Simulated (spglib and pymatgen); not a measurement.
Space group Cmc2₁ (No. 36); a = 6.0804 Å, b = 12.3921 Å, c = 8.3103 Å, α = β = γ = 90.00°

```json
[
 {"atom": "Cs", "site": "4a", "symmetry": "m..", "x": "0.0000", "y": "0.6065", "z": "0.4549"},
 {"atom": "Cs", "site": "4a", "symmetry": "m..", "x": "0.0000", "y": "0.0736", "z": "0.0894"},
 {"atom": "Li", "site": "4a", "symmetry": "m..", "x": "0.0000", "y": "0.2079", "z": "0.6730"},
 {"atom": "Mn", "site": "4a", "symmetry": "m..", "x": "0.0000", "y": "0.3014", "z": "0.3921"},
 {"atom": "O", "site": "4a", "symmetry": "m..", "x": "0.0000", "y": "0.6394", "z": "0.0809"},
 {"atom": "O", "site": "4a", "symmetry": "m..", "x": "0.0000", "y": "0.1648", "z": "0.4390"},
 {"atom": "O", "site": "8b", "symmetry": "1", "x": "0.2341", "y": "0.3365", "z": "0.2893"}
]
```

Problem. How many optical modes are there at Γ, of which symmetry, and which show in IR and Raman spectra?

Solution. Point group mm2, 16 atoms in the primitive cell, 48 modes. Γ = 15A1 + 9A2 + 9B1 + 15B2. Acoustic: A1 + B1 + B2. IR active: 14A1 + 8B1 + 14B2. Raman active: 14A1 + 9A2 + 8B1 + 14B2. Silent: none. (Labels as in phonopy's character tables, standard setting.)

The structure is the DFT-relaxed one (GGA, GGA+U or r2SCAN) of Materials Project entry mp-18722. Analysis: spglib and pymatgen, 0.01 Å.
